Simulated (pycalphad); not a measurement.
Source of the numbers: pycalphad with the COST 507 light-alloy database (1999); pressure 1 atm. The database dates from 1999; later assessments differ in places, in temperatures and in the compounds included. Amounts are mole fractions of atoms.

Problem. Give the equilibrium state of Zn-1.68Mg (at.%) at 630 K.

Solution. 
```
T = 630.00 K, P = 101325 Pa, N = 1 mol of atoms
G = -30331 J/mol, H = 8424 J/mol, S = 61.52 J/(mol K)  (SER reference)
chemical potentials (J/mol): Zn -29905, Mg -55235
phase             fraction      x(Zn)      x(Mg)
HCP_ZN              0.9061     0.9974     0.0026
MG2ZN11             0.0939     0.8462     0.1538
```

Problem. Give the equilibrium state of Zn-1.68Mg (at.%) at 670 K.

Solution. 
```
T = 670.00 K, P = 101325 Pa, N = 1 mol of atoms
G = -32929 J/mol, H = 12903 J/mol, S = 68.41 J/(mol K)  (SER reference)
chemical potentials (J/mol): Zn -32401, Mg -63796
phase             fraction      x(Zn)      x(Mg)
HCP_ZN              0.5417     0.9988     0.0012
LIQUID              0.4583     0.9647     0.0353
```

Database names, with the compositions (at.%) that they take in these runs: MG2ZN11: Zn 85 Mg 15. HCP_ZN is hcp (Zn).
